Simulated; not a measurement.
# How many bands does the GW gap of BaTlBr2Cl (perovskite-derived) (P4/mmm) need?

Aim: see how the G0W0 gap of BaTlBr2Cl (perovskite-derived) (P4/mmm) on PBEsol moves with empty bands and screening cutoff, and what each rung costs.

Program: an electronic-structure code. Level of theory: G0W0 on PBEsol, plane waves, PAW. Results are calculated unless marked as measured.

## 1. Set-up

It takes space group P4/mmm (No. 123, tetragonal). Conventional cell: a = 6.090 Å, b = 6.090 Å, c = 5.739 Å, α = 90.00°, β = 90.00°, γ = 90.00°. Nearest to Tl lie 8 Br at 4.18 Å and 4 Cl at 4.31 Å. Ba has 2 Cl at 2.87 Å and 4 Br at 3.05 Å nearest. Nearest to Cl lie 2 Ba at 2.87 Å. Br has 2 Ba at 3.05 Å nearest. It derives from BaTlBr3. Farther neighbours and most contacts between anions are not listed.

The structure was relaxed with PBEsol-D3(BJ). The runs that relaxed it are not among those shown. Spin-orbit coupling is left out unless a step names it. The default PAW set here is soft_2. Its files were made with PBE.

## 2. 160 empty bands, screening to 48 eV

G0W0 replaces the xc potential by the self-energy, built once from these orbitals. Only a window of levels is corrected, while the sums run over the empty bands that the input names.

Input file input.yaml:

```yaml
crystal:
  lattice:
    - [6.0900558048, 0.0, 0.0]
    - [0.0, 6.0900558048, 0.0]
    - [0.0, 0.0, 5.7388201845]
  atoms:
    - { symbol: Tl, position: [0.0, 0.0, 0.0] }
    - { symbol: Ba, position: [0.5, 0.5, 0.5] }
    - { symbol: Cl, position: [0.5, 0.5, 0.0] }
    - { symbol: Br, position: [0.5, 0.0, 0.5] }
    - { symbol: Br, position: [0.0, 0.5, 0.5] }
kpoints:
  mp_grid: { grid: [2, 2, 2] }
hamiltonian:
  xc: pbesol
scf:
  occupations: { method: fixed }
gw:
  n_empty_bands: 160
  ecut_chi: 48
  qp_bands: [v2, c2]
  qp_kpoints: band_edges
  screening: { model: contour_deformation }
```

On the command line:

```sh
dft run input.yaml --threads 4 --pin off --max-ram 17510MiB --backend cpu --events-out ev --progress --plain --runs-dir out
```

Numbers of over 12 decimals in the logs are rounded to 6 here.

The program printed:

```text
Engine: dft, aarch64-unknown-linux-gnu
Pseudopotentials: kind: paw
Pseudopotential: Tl, paw, valence charge 13, recommended cutoff 420 eV (normal), Tl.paw
Pseudopotential: Ba, paw, valence charge 10, recommended cutoff 420 eV (normal), Ba.paw
Pseudopotential: Cl, paw, valence charge 7, recommended cutoff 420 eV (normal), Cl.paw
Pseudopotential: Br, paw, valence charge 7, recommended cutoff 420 eV (normal), Br.paw
Functional definition: PBEsol
  exchange = pbesol_x
  correlation = pbesol_c
Crystal: 5 atoms, lattice volume = 212.846 Å³
Basis set: ecut = 420 eV, 4151 PW (Γ)
Bands: 27, of which v1, the nominal top of the filled ones, is band 22 counted from 1 (21 counted from 0)
Symmetry: 16 space group operations
Space group: P4/mmm (ITA 123), of the structure as read, at distance tolerance 6.0e-5 Å
k-points: 6 of 8
Non-local potential: Tl, projectors of the file, l = 0: 2, l = 1: 2, l = 2: 2, l = 3: 1
Non-local potential: Ba, projectors of the file, l = 0: 3, l = 1: 2, l = 2: 2, l = 3: 2
Non-local potential: Cl, projectors of the file, l = 0: 2, l = 1: 2, l = 2: 2
Non-local potential: Br, projectors of the file, l = 0: 2, l = 1: 2, l = 2: 2
PAW form: soft (Blöchl's): semilocal exchange-correlation on the pseudo side does not see the compensation charge
PAW frozen core: Tl, regenerated for the run's functional, and the local potential with it (the file was generated under x = pbe(κ = 0.804, μ = 0.219515), c = pbe(β = 0.066725))
PAW frozen core: Ba, regenerated for the run's functional, and the local potential with it (the file was generated under x = pbe(κ = 0.804, μ = 0.219515), c = pbe(β = 0.066725))
PAW frozen core: Cl, regenerated for the run's functional, and the local potential with it (the file was generated under x = pbe(κ = 0.804, μ = 0.219515), c = pbe(β = 0.066725))
PAW frozen core: Br, regenerated for the run's functional, and the local potential with it (the file was generated under x = pbe(κ = 0.804, μ = 0.219515), c = pbe(β = 0.066725))
PAW one-centre angular grid: Tl, 590 points (default); XC on 64 Gauss nodes
PAW one-centre angular grid: Ba, 194 points (default); XC on 64 Gauss nodes
PAW one-centre angular grid: Cl, 110 points (default); XC on 64 Gauss nodes
PAW one-centre angular grid: Br, 110 points (default); XC on 64 Gauss nodes
Initial density: superposition of atomic densities (neutral atoms: chi_scale 0, normalization atom), corrected by the library's trained network
Initial wavefunctions: pseudopotential atomic-orbital guess
Functional: x = pbesol(κ = 0.804, μ = 0.123457), c = pbesol(β = 0.046)
SCF iter   1: F=—  HF=-23699.381995 eV  |F-HF|=—  |Δ(HF+E_count)|=         —  Δρ=2.11e-3  dr2=1.75e-2  ethr=1.77e-3  ⟨swp⟩=4.8  Hψ=747  notcnv=0  defer=12
preconditioner: auto → Resta (q_TF=auto, 2.098 Å⁻¹)  ε∞=3.2  [insulator: Δε(μ)=3.037 eV  Ē_g=11.027 eV  n_scr=30 (ndim 8)  ℏωp=16.5 eV  f_vac=0.063  ε∞_Penn≈3.2]
SCF iter   2: F=—  HF=-23699.375545 eV  |F-HF|=—  |Δ(HF+E_count)|=   6.45e-3  Δρ=9.10e-4  dr2=4.79e-3  ethr=3.98e-5  ⟨swp⟩=2.5  Hψ=344  notcnv=0  defer=17
SCF iter   3: F=—  HF=-23699.374073 eV  |F-HF|=—  |Δ(HF+E_count)|=   1.47e-3  Δρ=2.50e-4  dr2=5.65e-4  ethr=1.09e-5  ⟨swp⟩=3.0  Hψ=244  notcnv=0  defer=17
SCF iter   4: F=—  HF=-23699.373982 eV  |F-HF|=—  |Δ(HF+E_count)|=   9.15e-5  Δρ=7.94e-5  dr2=2.26e-5  ethr=1.28e-6  ⟨swp⟩=3.0  Hψ=296  notcnv=0  defer=16
SCF iter   5: F=—  HF=-23699.373993 eV  |F-HF|=—  |Δ(HF+E_count)|=   1.15e-5  Δρ=1.95e-5  dr2=6.82e-7  ethr=5.14e-8  ⟨swp⟩=2.0  Hψ=258  notcnv=0  defer=14
SCF iter   6: F=-23699.373994 eV  HF=-23699.373994 eV  |F-HF|=5.72e-8  |Δ(HF+E_count)|=   9.48e-7  Δρ=4.69e-6  dr2=7.42e-8  ethr=2.27e-10  ⟨swp⟩=12.3  Hψ=869  notcnv=0
SCF 1 converged in 6 iterations: F = -23699.373994 eV  dr2 = 7.42e-8
  greatest PAW one-centre occupation: 0.968 electrons in one spin orbital (limit 2), on the Tl atom at site 0 (counted from 0), in its partial waves of l = 2
NSCF: frozen V_eff on 6 k-points
G₀W₀ screening: q 1/6
[... further progress lines ...]
SCF converged after 6 iterations
Free energy (F): -23699.373994 eV
Harris-Foulkes:  -23699.373994 eV  (|F-HF|=5.72e-8)
Internal energy: -23699.373994 eV  (E = F + TS)
E sigma→0 (E₀):  -23699.373994 eV
Fermi energy:    1.440577 eV
--- Per-component energies (eV) ---
  E_band       = -246.836820
  E_kinetic    = 930.155709
  E_local      = -2484.948548  (includes V_loc(G=0)·N_el)
  E_nonlocal   = 549.001351
  E_hartree    = 846.869717
  E_xc         = -1025.625541
  E_vxc        = -607.300845  (∫ρ·V_xc dr)
  E_paw        = -20203.185450  (= ΣΔE_a)
  E_vpaw       = -327.477953  (= ΣTr[D̂ρ^β])
  E_aug_tail   = 0.000125  (compensation charges beyond the density's cutoff)
  E_ewald      = -2312.094028
  E_core_change = 0.452671  (= ΣΔE_core)
  E_smearing   = -0.000000  (= −TS)
  E_closure    = -0.000000  (closes the sum)
  Σ components = -23699.373994   (vs F -23699.373994, Δ=0.00e0)
--- Band table (eV; the first three rows and the last of 6) ---
  k-point 0: bands = [... 18 lower, 1.0722, 1.2404, 1.3840, 1.3840, 5.8063, 5.8063, 5.9266, 6.5425, ... 1 higher]
  k-point 1: bands = [... 18 lower, 0.9547, 1.0067, 1.3687, 1.3687, 4.4149, 5.3351, 5.3351, 6.6741, ... 1 higher]
  k-point 2: bands = [... 18 lower, 0.9278, 0.9829, 1.2310, 1.3311, 4.6045, 5.5704, 5.5714, 6.8293, ... 1 higher]
  k-point 5: bands = [... 18 lower, 0.0846, 1.3194, 1.3194, 1.4406, 5.6970, 5.6970, 5.7186, 8.4246, ... 1 higher]
--- G₀W₀: contour deformation, 5 samples at zero and on the imaginary axis and 1 off it, 8 q-points, 160 empty bands' worth ---
  eigenvalues of the whole cell's RPA ε∞ on this k-mesh (on a slab, of 1 + 4πα/V) = 3.2782, 3.3111, 3.3111; static W/v taken at q = 0 is 0.303081
  bands read: the sum over 182 bands ends inside a degenerate multiplet in 1 slot, whose members it reads at an even weight; the widest, k=1: bands 182 to 183 (counted from 1) at 1/2 each
  gw.qp_kpoints: band_edges: 6 of 6 stored k-points solved, in 1 pass; an edge of the gap read off the rows below is read off those points alone
    ik  band        ε_KS         Σx   Σc(E_QP)       V_xc       Z   E_QP_lin       E_QP  E_QP is
     0    21      1.3840   -20.3432     2.8698   -16.5849  0.7696     0.4772     0.4956  root
     0    22      1.3840   -20.3432     2.8698   -16.5849  0.7696     0.4772     0.4956  root
     0    23      5.8063    -6.0653    -3.1051   -10.2886  0.7910     6.9622     6.9246  root
     0    24      5.8063    -6.0653    -3.1051   -10.2886  0.7910     6.9622     6.9246  root
     1    21      1.3687   -20.2626     2.8581   -16.5135  0.7695     0.4592     0.4778  root
     1    22      1.3687   -20.2626     2.8581   -16.5135  0.7695     0.4592     0.4778  root
     1    23      4.4149    -4.6299    -2.8683    -8.3192  0.8178     5.2483     5.2360  root
     1    24      5.3351    -5.4410    -2.9801    -9.4485  0.8036     6.3875     6.3626  root
     2    21      1.2310   -21.4052     3.2130   -17.2315  0.7639     0.2485     0.2702  root
     2    22      1.3311   -20.4307     2.8964   -16.6346  0.7696     0.4123     0.4313  root
     2    23      4.6045    -4.6454    -2.8885    -8.3778  0.8175     5.4618     5.4484  root
     2    24      5.5704    -5.6830    -3.0562    -9.8039  0.7974     6.6650     6.6351  root
     3    21      1.2881   -20.3539     2.8698   -16.5827  0.7707     0.3674     0.3866  root
     3    22      1.3484   -19.8185     2.9920   -15.8465  0.7603     0.3447     0.3684  root
     3    23      5.1569    -4.7439    -2.9972    -8.7295  0.8087     6.1673     6.1454  root
     3    24      5.1714    -6.1582    -2.8668    -9.9952  0.8032     6.1627     6.1415  root
     4    21      1.1795   -21.8131     3.2732   -17.5687  0.7653     0.1864     0.2083  root
     4    22      1.4364   -19.3160     2.8088   -15.5849  0.7628     0.4933     0.5140  root
     4    23      5.0082    -5.5698    -2.8703    -9.3850  0.8085     5.9720     5.9531  root
     4    24      5.0082    -5.5698    -2.8703    -9.3850  0.8085     5.9720     5.9531  root
     5    21      1.3194   -19.8550     3.0231   -15.8439  0.7596     0.3073     0.3314  root
     5    22      1.4406   -19.3070     2.7992   -15.5897  0.7628     0.5019     0.5224  root
     5    23      5.6970    -6.3183    -3.0222   -10.4313  0.7935     6.8211     6.7877  root
     5    24      5.6970    -6.3183    -3.0222   -10.4313  0.7935     6.8211     6.7877  root
```

Run time: 9.8 s. Hardware: 4 threads of Arm Neoverse V1, shared host; peak memory 0.85 GiB; 36 s of CPU time.

The column dr2 measures how far the density is from self-consistency, as an energy; F and HF (Harris–Foulkes) agree once it is small.

This step gave:

```yaml
bands_summed: 182
rpa_eps_infinity_on_this_mesh_eigenvalues: 3.278, 3.311, 3.311
plane_waves_in_the_screening_matrix: 163
q_points_in_the_mesh: 8
g0w0_gap_on_the_mesh: 4.714 eV
k_of_the_valence_top: -0.5, -0.5, -0.5
k_of_the_conduction_bottom: 0, 0, -0.5
starting_gap_on_the_mesh: 2.974 eV
z_at_the_valence_top: 0.7628
z_at_the_conduction_bottom: 0.8178
least_direct_g0w0_gap_on_the_computed_points: 4.758 eV
```

The gap on the mesh goes from 2.97 eV to 4.71 eV, a correction of +1.74 eV. Between the two edge states, bare exchange in place of the xc potential would open the gap by 7.41 eV, and correlation takes back 5.67 eV.

## 3. 635 empty bands, screening to 120 eV

Bands and screening cutoff are moved together, since each hides the error of the other.

Changes to input.yaml since step 2:

```diff
@@ -18,4 +18,4 @@
 gw:
-  n_empty_bands: 160
-  ecut_chi: 48
+  n_empty_bands: 635
+  ecut_chi: 120.0
   qp_bands: [v2, c2]
```

The program printed:

```text
[...]
Crystal: 5 atoms, lattice volume = 212.846 Å³
Basis set: ecut = 420 eV, 4151 PW (Γ)
Bands: 27, of which v1, the nominal top of the filled ones, is band 22 counted from 1 (21 counted from 0)
Symmetry: 16 space group operations
[...]
k-points: 6 of 8
[...]
SCF iter   1: F=—  HF=-23699.381995 eV  |F-HF|=—  |Δ(HF+E_count)|=         —  Δρ=2.11e-3  dr2=1.75e-2  ethr=1.77e-3  ⟨swp⟩=4.8  Hψ=747  notcnv=0  defer=12
[...]
SCF iter   6: F=-23699.373994 eV  HF=-23699.373994 eV  |F-HF|=5.72e-8  |Δ(HF+E_count)|=   9.48e-7  Δρ=4.69e-6  dr2=7.42e-8  ethr=2.27e-10  ⟨swp⟩=12.3  Hψ=869  notcnv=0
SCF 1 converged in 6 iterations: F = -23699.373994 eV  dr2 = 7.42e-8
[...]
NSCF: frozen V_eff on 6 k-points
G₀W₀ screening: q 1/6
[... further progress lines ...]
SCF converged after 6 iterations
Free energy (F): -23699.373994 eV
[...]
Internal energy: -23699.373994 eV  (E = F + TS)
E sigma→0 (E₀):  -23699.373994 eV
Fermi energy:    1.440577 eV
[...]
--- Band table (eV; the first three rows and the last of 6) ---
  k-point 0: bands = [... 18 lower, 1.0722, 1.2404, 1.3840, 1.3840, 5.8063, 5.8063, 5.9266, 6.5425, ... 1 higher]
  k-point 1: bands = [... 18 lower, 0.9547, 1.0067, 1.3687, 1.3687, 4.4149, 5.3351, 5.3351, 6.6741, ... 1 higher]
  k-point 2: bands = [... 18 lower, 0.9278, 0.9829, 1.2310, 1.3311, 4.6045, 5.5704, 5.5714, 6.8293, ... 1 higher]
  k-point 5: bands = [... 18 lower, 0.0846, 1.3194, 1.3194, 1.4406, 5.6970, 5.6970, 5.7186, 8.4246, ... 1 higher]
[...]
0    21      1.3840   -20.3432     2.4188   -16.5849  0.7626    -0.0012     0.0445  root
     0    22      1.3840   -20.3432     2.4188   -16.5849  0.7626    -0.0012     0.0445  root
     0    23      5.8063    -6.0653    -3.3843   -10.2886  0.7889     6.6651     6.6454  root
     0    24      5.8063    -6.0653    -3.3843   -10.2886  0.7889     6.6651     6.6454  root
     1    21      1.3687   -20.2626     2.4083   -16.5135  0.7626    -0.0182     0.0279  root
     1    22      1.3687   -20.2626     2.4083   -16.5135  0.7626    -0.0182     0.0279  root
     1    23      4.4149    -4.6299    -3.0586    -8.3192  0.8167     5.0527     5.0457  root
     1    24      5.3351    -5.4410    -3.2274    -9.4485  0.8018     6.1289     6.1152  root
[...]
5    21      1.3194   -19.8550     2.6478   -15.8439  0.7506    -0.0944    -0.0439  root
     5    22      1.4406   -19.3070     2.3918   -15.5897  0.7545     0.0677     0.1151  root
     5    23      5.6970    -6.3183    -3.3078   -10.4313  0.7910     6.5190     6.5021  root
     5    24      5.6970    -6.3183    -3.3078   -10.4313  0.7910     6.5190     6.5021  root
```

Run time: 98 s. Hardware: 4 threads; peak memory 3.3 GiB; 6.2 min of CPU time.

Numbers from this step:

* bands summed: 657
* RPA ε∞ on this mesh (eigenvalues): 3.265, 3.297, 3.297
* plane waves in the screening matrix: 643
* q-points in the mesh: 8
* G0W0 gap on the mesh: 4.931 eV
* k of the valence top: -0.5, -0.5, -0.5
* k of the conduction bottom: 0, 0, -0.5
* starting gap on the mesh: 2.974 eV
* Z at the valence top: 0.7545
* Z at the conduction bottom: 0.8167
* least direct G0W0 gap on the computed points: 5.018 eV

Against the run with 2×2×2 mesh, 160 empty bands, screening to 48 eV, the gap moves by +0.22 eV.

## 4. The runs together

Times are wall times on 4 threads of Arm Neoverse V1, shared host, good to a factor of about two.

```csv
mesh,files,frequency,bands summed,cutoff (eV),start (eV),G0W0 (eV),time,host memory (GiB)
2×2×2,default PAW,contour deformation,182,48,2.974,4.714,9.8 s,0.85
2×2×2,default PAW,contour deformation,657,120,2.974,4.931,98 s,3.3
```

How the two edges are built up, in eV (the quasiparticle level is the starting level plus Σx plus Σc less Vxc):

| run | edge | start | Σx | Σc | Vxc | Z | QP |
| --- | --- | --- | --- | --- | --- | --- | --- |
| 182 bands | valence top | 1.44 | -19.31 | 2.80 | -15.59 | 0.76 | 0.52 |
| 182 bands | conduction bottom | 4.41 | -4.63 | -2.87 | -8.32 | 0.82 | 5.24 |
| 657 bands | valence top | 1.44 | -19.31 | 2.39 | -15.59 | 0.75 | 0.12 |
| 657 bands | conduction bottom | 4.41 | -4.63 | -3.06 | -8.32 | 0.82 | 5.05 |

## 5. Outcome

```
182 bands, 48 eV                    : 4.714 eV
657 bands, 120 eV                   : 4.931 eV
estimated limit in bands and cutoff : 5.01 eV
mesh and start                      : 2×2×2, PBEsol
```

In words: A line in one over the bands through the two rungs gives 5.01 eV, +0.08 eV from the top rung; with two points alone it is an unchecked estimate. The rungs stand 0.30 eV (182 bands) and 0.08 eV (657 bands) from it. From 182 to 657 bands the gap moves by +0.22 eV while the time grows 9.9-fold. Σc changes by −0.41 eV at the valence top and −0.19 eV at the conduction bottom, so the valence edge carries most of the change. The 2×2×2 mesh is coarse for this cell (its supercell is 11 Å along the shortest edge). The RPA ε∞ on it, from the PBEsol start, is 3.26 and 3.30; such meshes misread the long-range screening, most where the gap is narrow. Where an edge is built on 6p states of lead, bismuth or thallium, scalar-relativistic gaps usually stand too wide, by a few tenths to over one eV. The many-body steps are scalar-relativistic: spin-orbit coupling is not in them.

[Paths, hosts, dates, memory and timing lines, banners, echoed tables and standing remarks are left out of the program output.]

[Logs are printed without paths, hosts, clocks, repeated set-up lines and the standing remarks that a program may print on its own settings, such as how far it seeks lower states.]

[Runs of the session that timed out or met a known fault of the program may be left out.]

[Cells called generated may have been cut or substituted from an entry of the Crystallography Open Database or the Materials Project.]

[Hosts, paths, dates, database ids (printed as entryN), source tags and the programs' standing remarks are cut or masked in the printed files.]
